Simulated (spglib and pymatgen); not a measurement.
Space group I4/mcm (No. 140); a = b = 10.8353 Å, c = 13.9071 Å, α = β = γ = 90.00°

| atom | site | symmetry | x | y | z |
|---|---|---|---|---|---|
| Sc | 32m | 1 | 0.2038 | 0.0664 | 0.1360 |
| Sc | 8g | 2.mm | 0.0000 | 0.5000 | 0.1469 |
| Sc | 8h | m.2m | 0.1696 | 0.3304 | 0.0000 |
| Ga | 16l | ..m | 0.1768 | 0.3232 | 0.1998 |
| Ga | 8h | m.2m | 0.3818 | 0.1182 | 0.0000 |
| Ga | 4c | 4/m.. | 0.0000 | 0.0000 | 0.0000 |
| Ga | 4a | 422 | 0.0000 | 0.0000 | 0.2500 |

Primitive lattice vectors (Å):
```
-5.4176   5.4176   6.9536
 5.4176  -5.4176   6.9536
 5.4176   5.4176  -6.9536
```

### Question
Compute the reciprocal basis b1, b2, b3 (a_i·b_j = 2π δ_ij).

### Answer
rows in 1/Å:
```
0.0000  0.5799  0.4518
0.5799  0.0000  0.4518
0.5799  0.5799  0.0000
```

Zone volume 0.3038 Å⁻³.

### Question
How many irreducible k-points remain of a Γ-centred 6×6×6 mesh, with time reversal?

### Answer
30 of 216.

Coordinates from mp-30666 of the Materials Project (computed, not measured). By spglib and pymatgen, symprec 0.01 Å.
